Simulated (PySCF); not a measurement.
C4H9O2 (cation, charge +1), SMILES CC([OH+]CC)=O (GFN2-xTB optimised geometry):

```
15

C      0.662    -2.294    -1.936
C      0.477    -0.798    -1.825
O     -0.743    -0.526    -1.053
C     -1.293     1.036    -1.154
C     -0.773     1.727     0.000
O     -1.960     1.221    -2.077
H      0.707    -2.754    -0.952
H      1.598    -2.498    -2.448
H     -0.140    -2.751    -2.512
H      1.293    -0.338    -1.265
H      0.393    -0.332    -2.811
H     -1.439    -1.118    -1.413
H      0.318     1.727     0.000
H     -1.138     2.754     0.000
H     -1.087     1.222     0.916
```

Method: B3LYP/def2-TZVP run with PySCF.

Problem. What are the frontier orbital energies?

Solution. HOMO-2 -15.39 eV, HOMO-1 -14.80 eV, HOMO -14.33 eV, LUMO -6.71 eV, LUMO+1 -5.05 eV.

On the same geometry PySCF 2.14.0 with PBE/def2-TZVP gives HOMO-2 -14.09 eV, HOMO-1 -13.49 eV, HOMO -12.97 eV, LUMO -7.58 eV, LUMO+1 -5.81 eV.

Meta-Löwdin charges at B3LYP/def2-TZVP: C1 -0.34, C2 0.01, O3 -0.32, C4 0.57, C5 -0.37, O6 -0.21, H7 0.14, H8 0.16, H9 0.13, H10 0.15, H11 0.14, H12 0.39, H13 0.18, H14 0.19, H15 0.19.
